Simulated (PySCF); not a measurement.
Gas-phase reaction: 2 InCl₃ + 2 F ⇌ 2 InF + 3 Cl₂

Energies from PySCF, thermal terms from the rigid-rotor harmonic-oscillator model, ideal gas at 1 bar. † marks an energy on the PBE0/def2-TZVP geometry and frequencies; other levels use their own. MP2 freezes the core. Open shells (unrestricted): F (multiplicity 2, electronic degeneracy 6); the rest are closed-shell singlets. Spin-orbit splitting is ignored; it lowers the true energy and changes the entropy of F. In: scalar-relativistic def2 core potential, no spin-orbit coupling. MP2 isn't extrapolated to the basis-set limit; its ΔH°(298 K) is 335.1 kJ in def2-SVP and 180.8 kJ in def2-TZVPP. The harmonic model lacks anharmonicity and excited electronic states, which grow with temperature; levels with a mode under 35 cm⁻¹ are left out. Soft modes under 120 cm⁻¹ make the harmonic entropy rough for InCl₃.

```csv
level,"ΔE electronic, kJ","ΔH°(298 K), kJ","ΔS°(298 K), J/K","ΔG°(1200 K), kJ"
HF/def2-TZVP†,530,526,138,379
M06-2X/def2-TZVP†,207,203,138,56
MP2/def2-SVP†,339,335,138,188
MP2/def2-TZVPP†,185,181,138,33
PBE/def2-SVP,117,113,138,-34
PBE0/def2-QZVP†,162,158,138,11
LDA/def2-TZVP†,-20,-24,138,-171
ωB97M-V/def2-TZVP†,178,174,138,27
ωB97X-V/def2-TZVP†,201,197,138,49
```
ΔH° is lowest at LDA/def2-TZVP† and highest at HF/def2-TZVP†. No reference value is set beside these.
